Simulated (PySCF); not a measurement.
Delta-SCF ions had no search for a lower state. Excitations are Tamm–Dancoff values on a coarser integration grid. The basis has no diffuse functions, so Rydberg states are missing or too high.

Z-matrix (Å, degrees):
```
B
N 1 1.4004
H 2 1.0059 1 124.54
H 2 1.0085 3 113.00 1 179.96
C 1 1.5893 2 118.55 3 179.88
H 5 1.0942 1 111.39 2 122.30
H 5 1.0944 6 105.95 1 -120.94
H 5 1.0947 6 107.66 7 -114.94
B 1 1.6751 2 123.77 3 -0.06
H 9 1.1974 1 122.37 2 92.51
H 9 1.1974 10 115.15 1 -175.77
```
Charge 0, multiplicity 1.

Problem. What is the computed dipole moment, LUMO, S1 excitation (TDA), S1 oscillator strength, S1–T1 gap (TDA), vertical ionisation energy (Delta-SCF), HOMO and total energy (PBE-D3(BJ)/def2-TZVP // B3LYP-D3(BJ)/def2-TZVP (PySCF))?

Solution. 
```json
{
 "dipole_moment": "1.77 D",
 "LUMO": "-2.50 eV",
 "S1 excitation (TDA)": "4.17 eV",
 "S1 oscillator strength": "0.020",
 "S1–T1 gap (TDA)": "0.81 eV",
 "vertical ionisation energy (Delta-SCF)": "9.64 eV",
 "HOMO": "-6.36 eV",
 "total_energy": "-146.6183 Ha"
}
```
